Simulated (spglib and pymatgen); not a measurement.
Space group P6₃/mmc (No. 194); a = b = 5.5100 Å, c = 4.3413 Å, α = β = 90.00°, γ = 120.00°

```json
[
 {"atom": "Re", "site": "2d", "symmetry": "-6m2", "x": "0.6667", "y": "0.3333", "z": "0.2500"},
 {"atom": "Os", "site": "6h", "symmetry": "mm2", "x": "0.1672", "y": "0.3344", "z": "0.2500"}
]
```

### Question
Do the factor-group analysis of the Γ-point phonons.

### Answer
Point group 6/mmm, 8 atoms in the primitive cell, 24 modes. Γ = A1g + A2g + 2B1g + E1g + 3E2g + 2A2u + B1u + B2u + 3E1u + E2u. Acoustic: A2u + E1u. IR active: A2u + 2E1u. Raman active: A1g + E1g + 3E2g. Silent: A2g + 2B1g + B1u + B2u + E2u. (Labels as in phonopy's character tables, standard setting.)

The structure is the DFT-relaxed one (GGA, GGA+U or r2SCAN) of Materials Project entry mp-867141. (spglib and pymatgen; tolerance 0.01 Å.)
